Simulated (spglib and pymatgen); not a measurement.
```cif
data_In16Na32
_chemical_formula_sum 'Na32 In16'
_space_group_name_H-M_alt 'C2221'
_space_group_IT_number 20
_space_group_name_Hall 'C 2c 2'
_cell_length_a 8.79908
_cell_length_b 13.72332
_cell_length_c 11.60454
_cell_angle_alpha 90.000
_cell_angle_beta 90.000
_cell_angle_gamma 90.000
loop_
_atom_site_label
_atom_site_type_symbol
_atom_site_symmetry_multiplicity
_atom_site_Wyckoff_symbol
_atom_site_fract_x
_atom_site_fract_y
_atom_site_fract_z
_atom_site_occupancy
Na1 Na 4 b 0.00000 0.06602 0.75000 1
Na2 Na 4 a 0.40964 0.00000 0.00000 1
Na3 Na 8 c 0.19718 0.30088 0.33000 1
Na4 Na 8 c 0.22518 0.37760 0.04284 1
Na5 Na 8 c 0.08773 0.13749 0.08286 1
In1 In 8 c 0.45672 0.21280 0.12208 1
In2 In 8 c 0.32512 0.05250 0.27549 1
```

### Question
Decompose the zone-centre vibrations into irreducible representations and say which are IR or Raman active.

### Answer
Point group 222, 24 atoms in the primitive cell, 72 modes. Γ = 17A + 19B1 + 18B2 + 18B3. Acoustic: B1 + B2 + B3. IR active: 18B1 + 17B2 + 17B3. Raman active: 17A + 18B1 + 17B2 + 17B3. Silent: none. (Labels as in phonopy's character tables, standard setting.)

Coordinates from mp-31430 of the Materials Project (computed, not measured). (spglib and pymatgen; tolerance 0.01 Å.)
